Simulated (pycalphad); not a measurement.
Source of the numbers: pycalphad with the COST 507 light-alloy database (1999); pressure 1 atm. The database dates from 1999; later assessments differ in places, in temperatures and in the compounds included. Phase fractions are per mole of atoms. Kinetics are ignored, which matters at the lower temperatures.

Q: Give the equilibrium state of Cu-55.6Zn (at.%) at 577 °C.

A: CUZN_GAMMA, fraction 0.848, with 56.5 Zn at.%; bcc, fraction 0.152, with 50.6 Zn at.%.

Q: Give the equilibrium state of Cu-55.6Zn (at.%) at 327 °C.

A: 
```
T = 600.00 K, P = 101325 Pa, N = 1 mol of atoms
G = -38278 J/mol, H = -2912 J/mol, S = 58.94 J/(mol K)  (SER reference)
chemical potentials (J/mol): Cu -32617, Zn -42798
phase             fraction      x(Cu)      x(Zn)
CUZN_GAMMA          0.8039     0.4283     0.5717
BCC_B2              0.1961     0.5083     0.4917
```

Database names, with the compositions (at.%) that they take in these runs: CUZN_GAMMA: Zn 56-61 Cu 39-44. BCC_B2 is ordered bcc (B2).
